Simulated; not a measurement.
## 1T-SbTeCl monolayer in a perpendicular field

Wanted: the out-of-plane response of the 1T-SbTeCl monolayer. A positive field points along +c.

Method: plane-wave DFT, PBE-D3(BJ), built-in PAW.

This is a report of a sequence of runs, with most program output left out.

**1. Set-up**

The cell holds 3 atoms: 1 Cl, 1 Sb and 1 Te. Its edges and angles: a = 4.120 Å, b = 4.120 Å, c = 36.779 Å, α = 90.0°, β = 90.0°, γ = 120.0°. Vacuum lies along c.

Structure file:

```cif
data_structure
_symmetry_space_group_name_H-M 'P 1'
_symmetry_Int_Tables_number 1
_cell_length_a 4.1200
_cell_length_b 4.1200
_cell_length_c 36.7789
_cell_angle_alpha 90.000
_cell_angle_beta 90.000
_cell_angle_gamma 120.000
_cell_volume 540.66
loop_
_atom_site_label
_atom_site_type_symbol
_atom_site_fract_x
_atom_site_fract_y
_atom_site_fract_z
_atom_site_occupancy
Cl1 Cl 0.66667 0.33333 0.46086 1
Sb2 Sb 0.00000 0.00000 0.49313 1
Te3 Te 0.33333 0.66667 0.53914 1
```

**2. Relaxation**

The starting cell is a guess, so the in-plane lattice and the atoms are relaxed first, with the slab cut off from its images along the normal.

input.yaml

```yaml
crystal:
  lattice:
    - [4.12, 0.0, 0.0]
    - [-2.06, 3.5680246636, 0.0]
    - [0.0, 0.0, 36.778935238]
  atoms:
    - { symbol: Cl, position: [0.6666666667, 0.3333333333, 0.4608616288] }
    - { symbol: Sb, position: [0.0, 0.0, 0.4931253146] }
    - { symbol: Te, position: [0.3333333333, 0.6666666667, 0.5391383712] }
  periodic: [true, true, false]
kpoints:
  mp_grid: { grid: [12, 12, 1] }
hamiltonian:
  xc: pbe
  dispersion: d3bj
scf:
  occupations: { method: fermi_dirac, width: 0.05 }
  convergence: { dr2_threshold: 1.0e-09 }
relax:
  f_tol: 0.004
  max_steps: 90
  cell: {}
output:
  write_potential: true
  write_density: true
  volumetric_format: npy
```

Started as:

```sh
$ dft run input.yaml --threads 2 --pin off --max-ram 3072MiB --backend cpu --events-out ev --progress --plain --runs-dir out
```

Run time: 2.6 min. Hardware: 2 threads of Intel Xeon at 2.50GHz (Skylake/Cascade Lake), shared host; peak memory 0.79 GiB.

Relaxation path:

| step | energy less that of the first step (eV) | largest force component (eV/Å) | volume (Å³) |
| --- | --- | --- | --- |
| 1 | 0.0000 | 1.8365 | 540.66 |
| 2 | -0.3689 | 0.5240 | 547.10 |
| 3 | -0.4082 | 0.1592 | 543.37 |
| 4 | -0.4094 | 0.0013 | 544.56 |
| 5* | -0.4095 | 0.0013 | 544.56 |

Relaxation steps marked * repeat the geometry before them on a plane-wave basis chosen anew for their cell, so energy and pressure can jump there.

Forces are held to the 6 operations that the run works with; a distortion that breaks them can't arise in this run.

| cell as run | before | after | change |
| --- | --- | --- | --- |
| a (Å) | 4.120 | 4.135 | +0.4 % |
| b (Å) | 4.120 | 4.135 | +0.4 % |

The atoms that moved most (Å, along periodic axes as changes of fractional coordinates times the final cell, across vacuum about the mean position):

| atom | dx | dy | dz | length |
| --- | --- | --- | --- | --- |
| Cl1 | 0.000 | 0.000 | -0.299 | 0.299 |
| Te3 | 0.000 | 0.000 | 0.182 | 0.182 |
| Sb2 | 0.000 | 0.000 | 0.117 | 0.117 |

The relaxed structure:

```xyz
3
Lattice="4.1348 0.0000 0.0000 -2.0674 3.5809 0.0000 0.0000 0.0000 36.7789" Properties=species:S:1:pos:R:3
Cl    2.0674    1.1936   16.6511
Sb    0.0000    0.0000   18.2538
Te    0.0000    2.3873   20.0107
```

The lattice constant a goes from 4.120 to 4.135 Å.

**3. Single point, field 0, start network**

A sawtooth potential applies the field, turning back in the middle of the vacuum. With the dipole correction the typed value is the field outside the slab. The induced dipole is small, so the SCF threshold is tight.

The cell differs from the one that the last finished run ended in (c 36.779 → 21.360 Å).

input.yaml

```yaml
crystal:
  lattice:
    - [4.1348440514, 0.0, 0.0]
    - [-2.0674220257, 3.5808799892, 0.0]
    - [0.0, 0.0, 21.3595919556]
  atoms:
    - { symbol: Cl, position: [0.6666666667, 0.3333333333, 0.4213563639] }
    - { symbol: Sb, position: [0.0, 0.0, 0.4963933837] }
    - { symbol: Te, position: [0.3333333333, 0.6666666667, 0.5786436361] }
kpoints:
  mp_grid: { grid: [12, 12, 1] }
  band_path:
    path: [[0, 0, 0], [0.5, 0, 0], [0.33333333, 0.33333333, 0], [0, 0, 0]]
    npoints: 16
hamiltonian:
  xc: pbe
  dispersion: d3bj
scf:
  occupations: { method: fermi_dirac, width: 0.02585 }
  convergence: { dr2_threshold: 1.0e-10 }
efield:
  axis: 3
  dipole_correction: true
  ramp_position: 0.97
  ramp_width: 0.06
  amplitude: 0
output:
  dos: { projected: true, e_range: [-6, 5] }
  write_potential: true
  write_density: true
  volumetric_format: npy
  elf: true
```

Run time: 32 s. Hardware: 2 threads; peak memory 0.61 GiB.

This step gave:

* gap on the k-mesh: 1.701 eV
* dipole along the normal: 0.09997 e·Å
* gap along the path: 1.674 eV
* smallest direct gap along the path: 2.013 eV
* step between the vacuum levels: -1.222 eV
* ionisation energy, upper face: 5.460 eV
* electron affinity, upper face: 3.786 eV
* ionisation energy, lower face: 6.681 eV
* gap, the smaller of path and mesh: 1.674 eV

Running mean over a fixed 2.5 Å (it still follows the layers) of the planar mean; the ramp of the sawtooth is left out. Electron's electrostatic potential energy less the Fermi level against z:

z (Å), electron's electrostatic potential energy less the Fermi level (eV) and a bar from the least value:
```
      3.0       5.82 ##############################
      3.5       5.82 ##############################
      4.0       5.82 ##############################
      4.5       5.82 ##############################
      5.0       5.82 ##############################
      5.5       5.82 ##############################
      6.0       5.81 ##############################
      6.5       5.76 ##############################
      7.0       5.50 #############################
      7.5       4.41 ##########################
      8.0       2.63 ####################
      8.5       0.98 ###############
      9.0      -0.82 ##########
      9.5      -2.81 ####
     10.0      -3.92 #
     10.5      -4.10 
     11.0      -3.86 #
     11.5      -3.11 ###
     12.0      -2.20 ######
     12.5      -0.69 ##########
     13.0       0.92 ###############
     13.5       2.12 ###################
     14.0       2.93 #####################
     14.5       4.00 ########################
     15.0       4.45 ##########################
     15.5       4.56 ##########################
     16.0       4.59 ##########################
     16.5       4.60 ##########################
     17.0       4.60 ##########################
     17.5       4.60 ##########################
     18.0       4.60 ##########################
```

The density of states has structure finer than the step of the table below, so its rows give means over 0.2 eV, whole bins alone (the curve runs from -6 to 2.79 eV). Peaks (eV: height): -3.77: 8.28, -2.39: 15.7, -2.17: 25.9, -0.90: 8.65, 1.66: 7.52, 1.99: 9.98, 2.44: 11.7.

Table of density of states by energy, zero at the Fermi level of the run, which the smearing sets inside the gap; means over each step:

| energy (eV) | density of states (states/eV a cell) |
| --- | --- |
| -5.4 | 0 |
| -5.2 | 0.386 |
| -5.0 | 2.29 |
| -4.8 | 2.80 |
| -4.6 | 1.52 |
| -4.4 | 2.16 |
| -4.2 | 2.81 |
| -4.0 | 3.63 |
| -3.8 | 5.22 |
| -3.6 | 3.26 |
| -3.4 | 2.35 |
| -3.2 | 1.88 |
| -3.0 | 1.02 |
| -2.8 | 0.0602 |
| -2.6 | 1.93 |
| -2.4 | 5.99 |
| -2.2 | 5.68 |
| -2.0 | 3.20 |
| -1.8 | 1.79 |
| -1.6 | 2.06 |
| -1.4 | 2.37 |
| -1.2 | 3.19 |
| -1.0 | 3.55 |
| -0.8 | 0.649 |
| -0.6 | 0 |
| -0.4 | 0 |
| -0.2 | 0 |
| 0.0 | 0 |
| 0.2 | 0 |
| 0.4 | 0 |
| 0.6 | 0 |
| 0.8 | 0.0121 |
| 1.0 | 0.114 |
| 1.2 | 0.714 |
| 1.4 | 2.02 |
| 1.6 | 2.88 |
| 1.8 | 2.71 |
| 2.0 | 5.19 |
| 2.2 | 1.63 |
| 2.4 | 4.59 |
| 2.6 | 2.67 |

Projected DOS per atom over height of the atomic layer and energy from the Fermi level. Layers: Cl Sb Te from below.

Values in states/eV, 22 rows by 3 columns, each cell a mean:
```
0.43 2.23 1.33
0.26 1.53 0.82
0.37 2.11 0.95
0.16 1.05 0.48
0.01 0.10 0.05
0.00 0.00 0.00
0.00 0.00 0.00
0.00 0.00 0.00
0.00 0.00 0.00
0.75 0.78 1.20
0.69 0.63 1.30
0.51 0.35 1.24
1.83 0.33 2.69
1.09 0.11 1.28
0.79 0.14 0.13
1.70 0.44 0.26
2.71 1.10 0.66
1.45 0.83 0.49
0.92 0.71 0.48
0.78 0.76 0.51
0.00 0.00 0.00
0.00 0.00 0.00
```
Columns: height of the atomic layer (Å) from 9 to 12.4; rows upwards: energy from the Fermi level (eV) from -5.96 to 2.77.

Electronic bands along the path, in eV, zero at the Fermi level of the run, which the smearing sets inside the gap:

| point | band 16 | band 17 | band 18 | band 19 | band 20 | band 21 | band 22 | band 23 |
| --- | --- | --- | --- | --- | --- | --- | --- | --- |
| Γ | -2.89 | -1.30 | -1.20 | -1.20 | 0.81 | 1.66 | 1.66 | 4.13 |
| halfway | -3.41 | -2.42 | -1.64 | -1.04 | 1.26 | 2.32 | 2.73 | 4.67 |
| M | -3.76 | -2.32 | -1.94 | -1.78 | 1.61 | 2.62 | 2.65 | 4.31 |
| halfway | -3.94 | -2.49 | -2.20 | -1.34 | 2.13 | 2.46 | 2.86 | 4.85 |
| K | -4.38 | -2.64 | -2.16 | -1.21 | 1.92 | 2.99 | 3.01 | 6.44 |
| halfway | -3.32 | -2.41 | -2.05 | -0.91 | 1.88 | 1.98 | 2.87 | 4.87 |
| Γ | -2.89 | -1.30 | -1.20 | -1.20 | 0.81 | 1.66 | 1.66 | 4.13 |

ELF in the ca plane at fractional y = 0.000, with atoms of Sb within 0.2 Å of it. It is the smooth field of the valence electrons, not physical close to the nuclei.

Ten even steps from '0' (0.00) to '9' (0.72), each cell a mean:
```
00000000000000000001464100343100000000000000
00000000000000000000255433444321100000000000
00000000000000000122234555566665320000000000
00000000000000012466532334678888742100000000
00000000000000014689963113578899863100000000
00000000000000014799973112578899974100000000
00000000000000013578752123578899853100000000
00000000000000001344323445667776531000000000
00000000000000000011245544555443210000000000
00000000000000000000365212443210000000000000
00000000000000000001564000332100000000000000
```
Columns run along c (16.0 Å, from fractional 0.08 to 0.83 of the cell), rows up along a (4.1 Å). Atoms in or near the plane, at fractional coordinates: Sb at (0.50, 0.00).

Valence density in the ca plane at fractional y = 0.000, with atoms of Sb within 0.2 Å of it. It is the smooth field of the valence electrons, not physical close to the nuclei.

Ten steps, logarithmic in the rise over the least value, from '0' (0 e/Å³) to '9' (18 e/Å³), each cell a mean:
```
00000000000000001368963100000000000000000000
00000000000000001235542110000000000000000000
00000000000000001122221111000000000000000000
00000000000000011111111111100000000000000000
00000000000000111100011122110000000000000000
00000000000000111100011122110000000000000000
00000000000000111111111111100000000000000000
00000000000000001111211111100000000000000000
00000000000000001123432110000000000000000000
00000000000000001257753110000000000000000000
00000000000000001369973100000000000000000000
```
Columns run along c (16.0 Å, from fractional 0.16 to 0.91 of the cell), rows up along a (4.1 Å). Atoms in or near the plane, at fractional coordinates: Sb at (0.50, 0.00).

Electrostatic potential energy in the ca plane at fractional y = 0.000, with atoms of Sb within 0.2 Å of it. With pseudopotentials it is smooth inside the atoms' cores, unlike the true potential.

Values in eV, 6 rows by 16 columns, each cell a mean:
```
  4   4   4   4   4   1 -17 -27  -9   2   3   3   3   3   3   3
  4   4   4   4   4   2  -4 -11  -2   0   3   3   3   3   3   3
  4   4   4   4   4   1   1   0  -3  -3   2   3   3   3   3   3
  4   4   4   4   4   2   1  -1  -2  -2   2   3   3   3   3   3
  4   4   4   4   4   2  -8 -17  -4   1   3   3   3   3   3   3
  4   4   4   4   4   1 -19 -27 -11   2   3   3   3   3   3   3
```
Columns run along c (16.0 Å, from fractional 0.16 to 0.91 of the cell; values clipped at the 3rd and 97th percentile), rows up along a (4.1 Å). Atoms in or near the plane, at fractional coordinates: Sb at (0.50, 0.00).

The gap is 1.67 eV, with the valence edge 5.46 eV and the conduction edge 3.79 eV under the upper vacuum level. Spin-orbit coupling, left out in this run, matters for the bands of elements this heavy.

**4. Single point, field 0.1 V/Å**

Changes to input.yaml since step 3:

```diff
@@ -23,7 +23,6 @@
   dipole_correction: true
-  ramp_position: 0.97
-  ramp_width: 0.06
-  amplitude: 0
+  ramp_position: 0.9298
+  ramp_width: 0.1405
+  amplitude: 0.1
 output:
-  dos: { projected: true, e_range: [-6, 5] }
   write_potential: true
@@ -31,2 +30 @@
   volumetric_format: npy
-  elf: true
```

Run time: 34 s. Hardware: 2 threads; peak memory 0.57 GiB.

The dipole is 0.143 e·Å, 0.0429 e·Å from its value without field, and the gap 1.675 eV.

**5. Atoms held, field -0.1 V/Å**

Changes to input.yaml since step 4:

```diff
@@ -25,3 +25,3 @@
   ramp_width: 0.1405
-  amplitude: 0.1
+  amplitude: -0.1
 output:
```

The job ended after 34 s (2 threads; peak memory 0.57 GiB; 66 s of CPU time).

The dipole is 0.0570 e·Å, -0.0430 e·Å from its value without field, and the gap 1.672 eV.

**6. Response, atoms held**

This step: plane-wave DFT, PBE-D3(BJ), built-in PAW; response to a field along the normal, atoms held.

The dipoles give the slope, and the difference of two potentials shows where the field is screened.

Numbers from this step:

```
equivalent conductor thickness p/(ε₀AE) : 5.249 Å
distance between the outer atoms        : 3.360 Å
```

Table of dipole of the cell by applied field:

| applied field (V/Å) | dipole of the cell (e·Å) |
| --- | --- |
| -0.1000 | 0.0570 |
| 0.0000 | 0.1000 |
| 0.1000 | 0.143 |

Local field over the applied field, running mean. From the potentials at -0.1 and 0.1 V/Å; running mean over 2.5 Å. Local field over applied field against z:

| z (Å) | local field over applied field |
| --- | --- |
| 4.5 | 1.000 |
| 5.0 | 0.999 |
| 5.5 | 0.996 |
| 6.0 | 0.986 |
| 6.5 | 0.958 |
| 7.0 | 0.889 |
| 7.5 | 0.768 |
| 8.0 | 0.613 |
| 8.5 | 0.444 |
| 9.0 | 0.288 |
| 9.5 | 0.170 |
| 10.0 | 0.0950 |
| 10.5 | 0.0495 |
| 11.0 | 0.0285 |
| 11.5 | 0.0268 |
| 12.0 | 0.0524 |
| 12.5 | 0.138 |
| 13.0 | 0.283 |
| 13.5 | 0.456 |
| 14.0 | 0.633 |
| 14.5 | 0.791 |
| 15.0 | 0.902 |
| 15.5 | 0.960 |
| 16.0 | 0.985 |
| 16.5 | 0.995 |
| 17.0 | 0.998 |

Electrons, planar mean, per unit field. Induced electron density against z:

| z (Å) | induced electron density (e/Å³ per V/Å) |
| --- | --- |
| 4.5 | 1.1e-6 |
| 5.0 | 4.2e-6 |
| 5.5 | 1.5e-5 |
| 6.0 | 5.6e-5 |
| 6.5 | 1.9e-4 |
| 7.0 | 5.7e-4 |
| 7.5 | 0.00154 |
| 8.0 | 0.00301 |
| 8.5 | 0.00260 |
| 9.0 | 0.00142 |
| 9.5 | 8.4e-4 |
| 10.0 | -1.2e-5 |
| 10.5 | 3.3e-4 |
| 11.0 | 7.1e-4 |
| 11.5 | -4.0e-5 |
| 12.0 | -3.4e-4 |
| 12.5 | -0.00105 |
| 13.0 | -0.00192 |
| 13.5 | -0.00337 |
| 14.0 | -0.00249 |
| 14.5 | -0.00122 |
| 15.0 | -5.1e-4 |
| 15.5 | -2.0e-4 |
| 16.0 | -7.0e-5 |
| 16.5 | -2.4e-5 |
| 17.0 | -8.0e-6 |

The smaller of the gaps on the path and on the k-mesh, counted as 0 under 0.03 eV. The gap stays at 1.67 eV for applied field from -0.1 to 0.1 V/Å.

By hand: between -0.1 and 0.1 V/Å the dipole changes by 0.08591 e·Å, a slope of 0.4295 e·Å²/V. A perfect conductor of thickness t has p = ε₀AEt, so t = 180.95 × 0.4295 / 14.806 = 5.25 Å (e/ε₀ = 180.95 V·Å, A in Å²).

The induced dipole is that of a conductor 5.25 Å thick.

**7. What came out**

```
gap without field                          : 1.67 eV
ionisation energy, upper face              : 5.46 eV
electron affinity, upper face              : 3.79 eV
step between the vacuum levels             : -1.22 eV
equivalent conductor thickness, atoms held : 5.25 Å
```

What this shows: The induced dipole equals that of a perfect conductor 5.25 Å thick, while the outer atoms lie 3.36 Å apart; an out-of-plane ε follows only once a thickness t is chosen, by 1 − 1/ε = 5.25 Å / t. The two faces differ: the vacuum level above lies 1.22 eV lower than the one below. The gap stays within 0.01 eV of 1.67 eV over the fields run, up to 0.1 V/Å in size. Semilocal functionals give gaps that are too small, and excitons are not included. Spin-orbit coupling is left out, which matters for the bands of elements this heavy.

[Logs are printed without paths, hosts, clocks, repeated set-up lines and the standing remarks that a program may print on its own settings, such as how far it seeks lower states.]

[Hosts, paths, dates, database ids (printed as entryN), source tags and the programs' standing remarks are cut or masked in the printed files.]

[Maps of the electrostatic potential energy from the program leave out the sawtooth potential of an applied field or a dipole correction, so their vacuum need not be flat; planar profiles and work functions include it.]

[The density of states shown here was stored with 400 of the rows of the run's finer table, so its peaks can read low, often by over a quarter, or be missed, and its means over a window can be off by a tenth or more.]
